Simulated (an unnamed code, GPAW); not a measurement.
**How CaHfP2 (model structure) absorbs and reflects light**

Aim: the dielectric function of CaHfP2 (model structure), and the optical constants that follow from it. The structure is a model built here, which may or may not match a known phase. It was built so: All N replaced by P and Sr replaced by Ca in the R-3m structure of SrHfN2. The cell is first relaxed with the unnamed code.

Calculated with GPAW 26.7.0; DFT, PBE, plane-wave PAW (GPAW data sets), scalar-relativistic, RPA, optical limit.

## Step 1: Set-up

Symmetry: R-3m, No. 166, trigonal system. Conventional cell: a = 3.669 Å, b = 3.669 Å, c = 19.421 Å, α = 90.00°, β = 90.00°, γ = 120.00°. Nearest to Hf lie 6 P at 2.48 Å. Nearest to Ca lie 6 P at 2.88 Å. P has 3 Hf at 2.48 Å and 3 Ca at 2.88 Å nearest. All N replaced by P and Sr replaced by Ca in the R-3m structure of SrHfN2. Farther neighbours are not listed.

Structure file:

```cif
data_structure
_symmetry_space_group_name_H-M 'P 1'
_symmetry_Int_Tables_number 1
_cell_length_a 6.8116
_cell_length_b 6.8116
_cell_length_c 6.8116
_cell_angle_alpha 31.252
_cell_angle_beta 31.252
_cell_angle_gamma 31.252
_cell_volume 75.49
loop_
_atom_site_label
_atom_site_type_symbol
_atom_site_fract_x
_atom_site_fract_y
_atom_site_fract_z
_atom_site_occupancy
Hf1 Hf 0.50000 0.50000 0.50000 1
Ca2 Ca 0.00000 0.00000 0.00000 1
P3 P 0.76737 0.76737 0.76737 1
P4 P 0.23263 0.23263 0.23263 1
```

## Step 2: Relaxation

Spectra hang on bond lengths, so the cell is first brought to its minimum.

This step: DFT, PBE, plane-wave PAW, default files, scalar-relativistic, relaxation (unnamed code).

input.yaml

```yaml
crystal:
  lattice:
    - [1.8347262305, 1.0592796814, 6.4737481903]
    - [-1.8347262305, 1.0592796814, 6.4737481903]
    - [0.0, -2.1185593678, 6.4737481895]
  atoms:
    - { symbol: Hf, position: [0.5, 0.5, 0.5] }
    - { symbol: Ca, position: [0.0, 0.0, 0.0] }
    - { symbol: P, position: [0.767368, 0.767368, 0.767368] }
    - { symbol: P, position: [0.232632, 0.232632, 0.232632] }
kpoints:
  mp_grid: { grid: [7, 7, 7] }
scf:
  occupations: { method: fermi_dirac, width: 0.05 }
hamiltonian:
  xc: pbe
output:
  forces: true
  stress: true
relax:
  f_tol: 0.02
  max_steps: 50
  cell: {}
```

Run with:

```bash
dft run input.yaml --threads 1 --pin off --max-ram 4096MiB --backend cpu --events-out ev --progress --plain --runs-dir out
```

Numbers of over 12 decimals in the logs are rounded to 6 here.

The log of the run:

```text
basis.fft_grid_basis auto: the FFT boxes are laid along the combinations [[1, 0, -1], [0, 1, -1], [0, 0, 1]] of the cell's own vectors, 3.669, 3.669 and 6.812 Å long. The dense box has 25×25×48 points. Along the cell's own vectors, as sized, it would have 48×48×48, 3.69 times as many. Of the 12 symmetry operations that the crystal satisfies within crystal.symmetry.tolerance (time reversal apart; of a slab, those that [...]
Engine: dft, aarch64-unknown-linux-gnu
Pseudopotentials: kind: paw
Pseudopotential: Hf, paw, valence charge 26, recommended cutoff 420 eV (normal), Hf.paw
Pseudopotential: Ca, paw, valence charge 10, recommended cutoff 420 eV (normal), Ca.paw
Pseudopotential: P, paw, valence charge 5, recommended cutoff 420 eV (normal), P.paw
Functional definition: PBE
  parameter kappa = 0.804
  parameter beta = 0.066725
  exchange = pbe_x(kappa = kappa, mu = beta*pi^2/3)
  correlation = pbe_c(beta = beta)
Crystal: 4 atoms, lattice volume = 75.490 Å³
Basis set: ecut = 420 eV, 1473 PW (Γ), FFT grids on a1−a3, a2−a3, a3, exchange–correlation on 50×50×96 points (8 copies of the dense FFT grid, shifted against one another)
Bands: 28, of which v1, the nominal top of the filled ones, is band 23 counted from 1 (22 counted from 0)
Symmetry: 12 space group operations
Space group: R-3m (ITA 166), of the structure as read, at distance tolerance 4.2e-5 Å
k-points: 44 of 343
Non-local potential: Hf, projectors of the file, l = 0: 3, l = 1: 2, l = 2: 2, l = 3: 3
Non-local potential: Ca, projectors of the file, l = 0: 3, l = 1: 2, l = 2: 2
Non-local potential: P, projectors of the file, l = 0: 2, l = 1: 2, l = 2: 2
PAW form: soft (Blöchl's): semilocal exchange-correlation on the pseudo side does not see the compensation charge
PAW one-centre angular grid: Hf, 590 points (default); XC on 64 Gauss nodes
PAW one-centre angular grid: Ca, 110 points (default); XC on 64 Gauss nodes
PAW one-centre angular grid: P, 110 points (default); XC on 64 Gauss nodes
Initial density: superposition of atomic densities (neutral atoms: chi_scale 0, normalization atom), corrected by the library's trained network
Initial wavefunctions: pseudopotential atomic-orbital guess
Functional: x = pbe(κ = 0.804, μ = 0.219515), c = pbe(β = 0.066725)
SCF iter   1: F=—  HF=-19053.834173 eV  |F-HF|=—  |Δ(HF+E_count)|=         —  Δρ=1.51e-3  dr2=2.97e-3  ethr=1.77e-3  ⟨swp⟩=7.9  Hψ=6150  notcnv=0
preconditioner: auto → Kerker (q_TF=auto, 2.512 Å⁻¹)  [metal: Δε(μ)=0.051 eV  Ē_g=12.930 eV  σ=0.050 eV  W_gap=0.24  n_scr=22 (ndim 8)  ℏωp=25.6 eV  f_vac=0.000  D(μ)=0.60/eV (n_scr^D=2)]
SCF iter   2: F=—  HF=-19053.834212 eV  |F-HF|=—  |Δ(HF+E_count)|=   3.91e-5  Δρ=1.04e-3  dr2=2.31e-3  ethr=6.45e-6  ⟨swp⟩=2.9  Hψ=2793  notcnv=0  defer=2
SCF iter   3: F=—  HF=-19053.833954 eV  |F-HF|=—  |Δ(HF+E_count)|=   2.58e-4  Δρ=4.29e-4  dr2=3.86e-4  ethr=5.03e-6  ⟨swp⟩=2.8  Hψ=1978  notcnv=0  defer=2
SCF iter   4: F=—  HF=-19053.833924 eV  |F-HF|=—  |Δ(HF+E_count)|=   3.01e-5  Δρ=2.21e-4  dr2=3.50e-5  ethr=8.40e-7  ⟨swp⟩=2.0  Hψ=2177  notcnv=0  defer=2
SCF iter   5: F=—  HF=-19053.833898 eV  |F-HF|=—  |Δ(HF+E_count)|=   2.58e-5  Δρ=6.79e-5  dr2=5.86e-6  ethr=7.60e-8  ⟨swp⟩=2.0  Hψ=2232  notcnv=0  defer=2
SCF iter   6: F=—  HF=-19053.833898 eV  |F-HF|=—  |Δ(HF+E_count)|=   1.63e-7  Δρ=2.91e-5  dr2=9.22e-7  ethr=1.27e-8  ⟨swp⟩=3.0  Hψ=1992  notcnv=0  defer=2
SCF iter   7: F=-19053.833898 eV  HF=-19053.833898 eV  |F-HF|=6.71e-9  |Δ(HF+E_count)|=   6.75e-8  Δρ=5.91e-6  dr2=3.87e-8  ethr=2.17e-10  ⟨swp⟩=3.0  Hψ=5306  notcnv=0
SCF 1 converged in 7 iterations: F = -19053.833898 eV  dr2 = 3.87e-8
  greatest PAW one-centre occupation: 0.998 electrons in one spin orbital (limit 2), on the Hf atom at site 0 (counted from 0), in its partial waves of l = 0
relax step   1: F+E_penalty+E_count = -19053.83389823 eV  Δ(F+E_penalty+E_count) = +0.000e0 eV  max|allowed force component| = 3.018e0 eV/Å  Δτ_max = 0.0000 Å  P = +16.736 GPa  Ω = 75.490 Å³  (7 SCF iters, dr2 threshold 1.00e-7 eV, accepted)
Crystal: 4 atoms, lattice volume = 82.156 Å³
Basis set: ecut = 420 eV, 1631 PW (Γ), FFT grids on a1−a3, a2−a3, a3, exchange–correlation on 50×50×96 points (8 copies of the dense FFT grid, shifted against one another)
Initial density: handed on by an earlier stage of this run
Initial wavefunctions: those handed on with the density
iter 1 solved again at ethr=9.54e-4 eV; its pass at ethr=3.10e-3 eV (dr2=4.39e-1 eV) is discarded
SCF iter   1: F=—  HF=-19054.739559 eV  |F-HF|=—  |Δ(HF+E_count)|=         —  Δρ=1.06e-2  dr2=4.35e-1  ethr=9.54e-4  ⟨swp⟩=1.3  Hψ=7498  notcnv=0
preconditioner: auto → Kerker (q_TF=auto, 2.477 Å⁻¹)  [metal: Δε(μ)=0.056 eV  Ē_g=12.926 eV  σ=0.050 eV  W_gap=0.27  n_scr=22 (ndim 8)  ℏωp=24.6 eV  f_vac=0.000  D(μ)=0.60/eV (n_scr^D=2)]
SCF iter   2: F=—  HF=-19054.689383 eV  |F-HF|=—  |Δ(HF+E_count)|=   5.02e-2  Δρ=5.85e-3  dr2=1.45e-1  ethr=9.45e-4  ⟨swp⟩=2.4  Hψ=1523  notcnv=0
SCF iter   3: F=—  HF=-19054.665183 eV  |F-HF|=—  |Δ(HF+E_count)|=   2.42e-2  Δρ=1.14e-3  dr2=3.75e-3  ethr=3.16e-4  ⟨swp⟩=3.1  Hψ=1838  notcnv=0
SCF iter   4: F=—  HF=-19054.665714 eV  |F-HF|=—  |Δ(HF+E_count)|=   5.31e-4  Δρ=1.17e-3  dr2=1.22e-3  ethr=8.16e-6  ⟨swp⟩=2.0  Hψ=2273  notcnv=0
SCF iter   5: F=—  HF=-19054.664236 eV  |F-HF|=—  |Δ(HF+E_count)|=   1.48e-3  Δρ=3.20e-4  dr2=1.61e-4  ethr=2.65e-6  ⟨swp⟩=2.0  Hψ=2239  notcnv=0
SCF iter   6: F=—  HF=-19054.664254 eV  |F-HF|=—  |Δ(HF+E_count)|=   1.89e-5  Δρ=1.10e-4  dr2=1.03e-5  ethr=3.49e-7  ⟨swp⟩=2.0  Hψ=2240  notcnv=0
SCF iter   7: F=—  HF=-19054.664259 eV  |F-HF|=—  |Δ(HF+E_count)|=   4.94e-6  Δρ=2.85e-5  dr2=2.67e-6  ethr=2.23e-8  ⟨swp⟩=2.0  Hψ=1888  notcnv=0
SCF iter   8: F=-19054.664259 eV  HF=-19054.664259 eV  |F-HF|=5.69e-8  |Δ(HF+E_count)|=   1.77e-7  Δρ=1.03e-5  dr2=1.38e-7  ethr=8.70e-10  ⟨swp⟩=3.6  Hψ=5380  notcnv=0
SCF 2 converged in 8 iterations: F = -19054.664259 eV  dr2 = 1.38e-7
relax step   2: F+E_penalty+E_count = -19054.66425908 eV  Δ(F+E_penalty+E_count) = -8.304e-1 eV  max|allowed force component| = 3.768e-1 eV/Å  Δτ_max = 0.1950 Å  P = +1.184 GPa  Ω = 82.156 Å³  energy of the carried Pulay correction = -1.378e-3 eV  (8 SCF iters, dr2 threshold 4.00e-7 eV, accepted)
Crystal: 4 atoms, lattice volume = 84.216 Å³
Basis set: ecut = 420 eV, 1671 PW (Γ), FFT grids on a1−a3, a2−a3, a3, exchange–correlation on 50×50×96 points (8 copies of the dense FFT grid, shifted against one another)
iter 1 solved again at ethr=1.38e-5 eV; its pass at ethr=3.10e-3 eV (dr2=6.34e-3 eV) is discarded
SCF iter   1: F=—  HF=-19054.678241 eV  |F-HF|=—  |Δ(HF+E_count)|=         —  Δρ=2.31e-3  dr2=6.27e-3  ethr=1.38e-5  ⟨swp⟩=2.0  Hψ=8136  notcnv=0
preconditioner: auto → Kerker (q_TF=auto, 2.467 Å⁻¹)  [metal: Δε(μ)=0.088 eV  Ē_g=12.921 eV  σ=0.050 eV  W_gap=0.41  n_scr=22 (ndim 8)  ℏωp=24.3 eV  f_vac=0.000  D(μ)=0.59/eV (n_scr^D=2)]
SCF iter   2: F=—  HF=-19054.678164 eV  |F-HF|=—  |Δ(HF+E_count)|=   7.75e-5  Δρ=1.47e-3  dr2=2.89e-3  ethr=1.36e-5  ⟨swp⟩=1.0  Hψ=1235  notcnv=0
SCF iter   3: F=—  HF=-19054.678214 eV  |F-HF|=—  |Δ(HF+E_count)|=   4.98e-5  Δρ=1.98e-4  dr2=3.18e-5  ethr=6.27e-6  ⟨swp⟩=2.3  Hψ=1741  notcnv=0
SCF iter   4: F=—  HF=-19054.678218 eV  |F-HF|=—  |Δ(HF+E_count)|=   3.91e-6  Δρ=1.61e-4  dr2=2.16e-5  ethr=6.92e-8  ⟨swp⟩=2.2  Hψ=2373  notcnv=0
SCF iter   5: F=—  HF=-19054.678213 eV  |F-HF|=—  |Δ(HF+E_count)|=   4.61e-6  Δρ=5.89e-5  dr2=4.24e-6  ethr=4.70e-8  ⟨swp⟩=2.0  Hψ=1950  notcnv=0
SCF iter   6: F=—  HF=-19054.678213 eV  |F-HF|=—  |Δ(HF+E_count)|=   4.09e-7  Δρ=1.94e-5  dr2=5.66e-7  ethr=9.23e-9  ⟨swp⟩=2.0  Hψ=2101  notcnv=0
SCF iter   7: F=-19054.678213 eV  HF=-19054.678213 eV  |F-HF|=4.79e-9  |Δ(HF+E_count)|=   5.14e-8  Δρ=5.51e-6  dr2=3.38e-8  ethr=8.70e-10  ⟨swp⟩=5.0  Hψ=5251  notcnv=0
SCF 3 converged in 7 iterations: F = -19054.678213 eV  dr2 = 3.38e-8
relax step   3: F+E_penalty+E_count = -19054.67821329 eV  Δ(F+E_penalty+E_count) = -1.395e-2 eV  max|allowed force component| = 1.296e-1 eV/Å  Δτ_max = 0.0460 Å  P = -0.222 GPa  Ω = 84.216 Å³  energy of the carried Pulay correction = -1.780e-3 eV  (7 SCF iters, dr2 threshold 4.00e-7 eV, accepted)
[...]
relax step   4: F+E_penalty+E_count = -19054.68761912 eV  Δ(F+E_penalty+E_count) = -9.406e-3 eV  max|allowed force component| = 3.275e-3 eV/Å  Δτ_max = 0.0102 Å  P = -0.051 GPa  Ω = 83.877 Å³  energy of the carried Pulay correction = -1.715e-3 eV  (6 SCF iters, dr2 threshold 4.00e-7 eV, accepted)
[...]
relax step   5: F+E_penalty+E_count = -19054.68764619 eV  Δ(F+E_penalty+E_count) = -2.707e-5 eV  max|allowed force component| = 9.667e-4 eV/Å  Δτ_max = 0.0005 Å  P = -0.004 GPa  Ω = 83.823 Å³  energy of the carried Pulay correction = -1.704e-3 eV  (5 SCF iters, dr2 threshold 1.25e-8 eV, accepted)
Basis set: ecut = 420 eV, 1649 PW (Γ), FFT grids on a1−a3, a2−a3, a3, exchange–correlation on 54×54×96 points (8 copies of the dense FFT grid, shifted against one another)
Initial wavefunctions: pseudopotential atomic-orbital guess (no wavefunctions were taken with the density)
iter 1 solved again at ethr=2.78e-7 eV; its pass at ethr=3.10e-3 eV (dr2=1.28e-4 eV) is discarded
SCF iter   1: F=—  HF=-19054.689685 eV  |F-HF|=—  |Δ(HF+E_count)|=         —  Δρ=1.26e-4  dr2=1.65e-6  ethr=2.78e-7  ⟨swp⟩=3.3  Hψ=9081  notcnv=0
SCF iter   2: F=—  HF=-19054.689692 eV  |F-HF|=—  |Δ(HF+E_count)|=   7.49e-6  Δρ=6.98e-5  dr2=1.12e-6  ethr=3.58e-9  ⟨swp⟩=2.2  Hψ=2274  notcnv=0
SCF iter   3: F=—  HF=-19054.689693 eV  |F-HF|=—  |Δ(HF+E_count)|=   1.04e-6  Δρ=4.24e-5  dr2=2.65e-7  ethr=2.43e-9  ⟨swp⟩=2.0  Hψ=1974  notcnv=0
SCF iter   4: F=—  HF=-19054.689694 eV  |F-HF|=—  |Δ(HF+E_count)|=   8.03e-7  Δρ=6.86e-6  dr2=9.37e-9  ethr=5.76e-10  ⟨swp⟩=3.0  Hψ=2263  notcnv=0
SCF iter   5: F=—  HF=-19054.689694 eV  |F-HF|=—  |Δ(HF+E_count)|=   2.25e-8  Δρ=9.67e-7  dr2=6.34e-10  ethr=2.04e-11  ⟨swp⟩=2.0  Hψ=2254  notcnv=0
SCF iter   6: F=—  HF=-19054.689694 eV  |F-HF|=—  |Δ(HF+E_count)|=  1.16e-10  Δρ=1.69e-7  dr2=8.36e-11  ethr=1.38e-12  ⟨swp⟩=2.0  Hψ=2248  notcnv=0
SCF iter   7: F=-19054.689694 eV  HF=-19054.689694 eV  |F-HF|=2.18e-11  |Δ(HF+E_count)|=  7.28e-12  Δρ=9.48e-8  dr2=3.36e-11  ethr=1.00e-12  ⟨swp⟩=4.1  Hψ=3917  notcnv=0
SCF 6 converged in 7 iterations: F = -19054.689694 eV  dr2 = 3.36e-11
relax step   6: F+E_penalty+E_count = -19054.68969405 eV  Δ(F+E_penalty+E_count) = -2.048e-3 eV  max|allowed force component| = 1.974e-3 eV/Å  Δτ_max = 0.0000 Å  P = +0.018 GPa  Ω = 83.823 Å³  stress off target by 2.50e-2 GPa  SCF on the basis re-selected at this cell (its energy is not comparable with the rows above)  (7 SCF iters)
basis re-selected at this cell: Δ(F+E_penalty+E_count) = -2.048e-3 eV, ΔP = +0.023 GPa vs the last step (what re-selecting the basis moved, of the pressure what is left beyond the Pulay correction that the steps carried, after the strain that the cell walked since its last selection, with what the two solves' SCF thresholds leave and, on support functions, any second-order correction that the steps lacked; it is no measure of the basis error at this ecutwfc). The dense FFT grid was sized anew with the basis: this SCF ran on 27×27×48 points, the steps before it on 25×25×48, so part of this shift can come from that change (see relax.cell in the input reference). [rest of the remark cut]
SCF converged after 7 iterations
Free energy (F): -19054.689694 eV
Harris-Foulkes:  -19054.689694 eV  (|F-HF|=2.18e-11)
Internal energy: -19054.685029 eV  (E = F + TS)
E sigma→0 (E₀):  -19054.687362 eV
Entropy (-TS):   -0.004665 eV (-1.166 meV/atom)
Fermi energy:    10.881859 eV
--- Per-component energies (eV) ---
  E_band       = -255.055946
  E_kinetic    = 840.864581
  E_local      = -8103.204072  (includes V_loc(G=0)·N_el)
  E_nonlocal   = -1112.492545
  E_hartree    = 3666.955259
  E_xc         = -561.361082
  E_vxc        = -560.396574  (∫ρ·V_xc dr)
  E_paw        = -8923.514637  (= ΣΔE_a)
  E_vpaw       = 1346.262390  (= ΣTr[D̂ρ^β])
  E_aug_tail   = -0.000001  (compensation charges beyond the density's cutoff)
  E_ewald      = -4861.932531
  E_smearing   = -0.004665  (= −TS)
  E_closure    = 0.000000  (closes the sum)
  Σ components = -19054.689694   (vs F -19054.689694, Δ=0.00e0)
--- Forces (eV/Å), atoms counted from 1 ---
  atom   1  Hf     0.00000000     0.00000000     0.00000000
  atom   2  Ca     0.00000000     0.00000000    -0.00000000
  atom   3  P     -0.00000000    -0.00000000     0.00197438
  atom   4  P      0.00000000     0.00000000    -0.00197438
  max |Σ_I F_I| component: 8.67e-19 eV/Å
--- Stress (GPa, compression-positive) ---
        0.025018       0.000000      -0.000000
        0.000000       0.025018       0.000000
       -0.000000       0.000000       0.005249
  P = ⅓ Tr σ = 0.0184 GPa (0.184 kbar)
--- Relaxed structure (5 steps of the walk, 5 accepted, 1 SCFs on fresh bases) ---
  F+E_penalty+E_count = -19054.68969405 eV   max|allowed force component| = 1.974e-3 eV/Å   (the final SCF, on the basis selected at the relaxed cell)
  cell:  # Å, volume = 83.8235 Å³
    - [1.914837, 1.105531, 6.599510]
    - [-1.914837, 1.105531, 6.599510]
    - [0, -2.211063, 6.599510]
  atoms:
    - { symbol: Hf, position: [0.5, 0.5, 0.500000] }
    - { symbol: Ca, position: [3.8100955933745604e-19, 3.8100955933745604e-19, 3.8100955806690985e-19] }
    - { symbol: P, position: [0.759141, 0.759141, 0.759141] }
    - { symbol: P, position: [0.240859, 0.240859, 0.240859] }
```

It took 25 s on 1 thread of Arm Neoverse V2, shared host; peak memory 0.41 GiB.

Relaxation path:

```csv
step,energy less that of the first step (eV),largest force component (eV/Å),pressure (GPa),volume (Å³)
1,0.0000,3.0179,16.74,75.49
2,-0.8304,0.3768,1.18,82.16
3,-0.8443,0.1296,-0.22,84.22
4,-0.8537,0.0033,-0.05,83.88
5,-0.8537,0.0010,0.00,83.82
6*,-0.8558,0.0020,0.02,83.82
```

Relaxation steps marked * repeat the geometry before them on a plane-wave basis chosen anew for their cell, so energy and pressure can jump there.

Forces are held to the 12 operations that the run works with; a distortion that breaks them can't arise in this run.

```csv
"conventional cell, symmetrised",before,after,change
a (Å),3.669,3.830,+4.4 %
b (Å),3.669,3.830,+4.4 %
c (Å),19.421,19.799,+1.9 %
volume (Å³/atom),18.87,20.96,+11.0 %
```

The atoms that moved most (Å, as changes of fractional coordinates times the final cell):

```csv
atom,dx,dy,dz,length
P4,0.000,0.000,0.163,0.163
P3,0.000,0.000,-0.163,0.163
```

Final coordinates:

```xyz
4
Lattice="1.9148 1.1055 6.5995 -1.9148 1.1055 6.5995 0.0000 -2.2111 6.5995" Properties=species:S:1:pos:R:3 pbc="T T T"
Hf    0.0000    0.0000    9.8993
Ca    0.0000    0.0000    0.0000
P     0.0000    0.0000   15.0299
P     0.0000    0.0000    4.7687
```

The relaxation ends with a largest force component of 0.0020 eV/Å and a pressure of 0.02 GPa.

(Continued in part 2 of 3.)

[Machine, clock and banner lines and Python warnings are left out of the logs.]

[Logs are printed without paths, hosts, clocks, repeated set-up lines and the standing remarks that a program may print on its own settings, such as how far it seeks lower states.]

[Hosts, paths, dates, database ids (printed as entryN), source tags and the programs' standing remarks are cut or masked in the printed files.]
